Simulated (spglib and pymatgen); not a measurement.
Space group P2₁/c (No. 14); a = 7.897 Å, b = 11.424 Å, c = 8.996 Å, α = γ = 90.00°, β = 106.38°

```csv
atom,site,symmetry,x,y,z
Rb,4e,1,0.0162,0.2430,0.3795
Hg,4e,1,0.5904,0.2503,0.0216
Sb,4e,1,0.5642,0.4997,0.2670
Se,4e,1,0.7707,0.0534,0.0395
Se,4e,1,0.7722,0.4474,0.0964
Se,4e,1,0.3700,0.2252,0.2175
```

Task: List all atoms of the conventional cell.

Result: 24 atoms, in fractional coordinates:

```
atom       x       y       z
----  ------  ------  ------
Rb    0.0162  0.2430  0.3795
Rb    0.0162  0.2570  0.8795
Rb    0.9838  0.7430  0.1205
Rb    0.9838  0.7570  0.6205
Hg    0.4096  0.7497  0.9784
Hg    0.4096  0.7503  0.4784
Hg    0.5904  0.2497  0.5216
Hg    0.5904  0.2503  0.0216
Sb    0.4358  0.5003  0.7330
Sb    0.4358  0.9997  0.2330
Sb    0.5642  0.0003  0.7670
Sb    0.5642  0.4997  0.2670
Se    0.2293  0.5534  0.4605
Se    0.2293  0.9466  0.9605
Se    0.7707  0.0534  0.0395
Se    0.7707  0.4466  0.5395
Se    0.2278  0.5526  0.9036
Se    0.2278  0.9474  0.4036
Se    0.7722  0.0526  0.5964
Se    0.7722  0.4474  0.0964
Se    0.3700  0.2252  0.2175
Se    0.3700  0.2748  0.7175
Se    0.6300  0.7252  0.2825
Se    0.6300  0.7748  0.7825
```

The structure is the DFT-relaxed one (GGA, GGA+U or r2SCAN) of Materials Project entry mp-6300. Analysis: spglib and pymatgen, 0.01 Å.
